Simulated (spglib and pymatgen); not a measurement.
```yaml
crystal:
  lattice:
    - [3.53158, -4.53231, 0.00000]
    - [3.53158, 4.53231, 0.00000]
    - [-1.13414, 0.00000, 4.87652]
  atoms:
    - { symbol: V, position: [0.22697, 0.22697, 0.90819] }
    - { symbol: V, position: [0.77303, 0.77303, 0.09181] }
    - { symbol: Cd, position: [0.30583, 0.69417, 0.50000] }
    - { symbol: Cd, position: [0.69417, 0.30583, 0.50000] }
    - { symbol: O, position: [0.91790, 0.60672, 0.28003] }
    - { symbol: O, position: [0.08210, 0.39328, 0.71997] }
    - { symbol: O, position: [0.39328, 0.08210, 0.71997] }
    - { symbol: O, position: [0.60672, 0.91790, 0.28003] }
    - { symbol: O, position: [0.00000, 0.00000, 0.00000] }
    - { symbol: O, position: [0.60401, 0.60401, 0.78801] }
    - { symbol: O, position: [0.39599, 0.39599, 0.21199] }
```

Question: Convert this structure to an XYZ file.

Answer: 
```xyz
11
Lattice="3.5316 -4.5323 0.0000 3.5316 4.5323 0.0000 -1.1341 0.0000 4.8765" Properties=species:S:1:pos:R:3 pbc="T T T"
V      0.5731     0.0000     4.4288
V      5.3559     0.0000     0.4477
Cd     2.9645     1.7601     2.4383
Cd     2.9645    -1.7601     2.4383
O      5.0667    -1.4104     1.3656
O      0.8623     1.4104     3.5110
O      0.8623    -1.4104     3.5110
O      5.0667     1.4104     1.3656
O      0.0000     0.0000     0.0000
O      3.3725     0.0000     3.8427
O      2.5565     0.0000     1.0338
```

Structure: Materials Project mp-18740, relaxed with DFT. (spglib and pymatgen; tolerance 0.01 Å.)
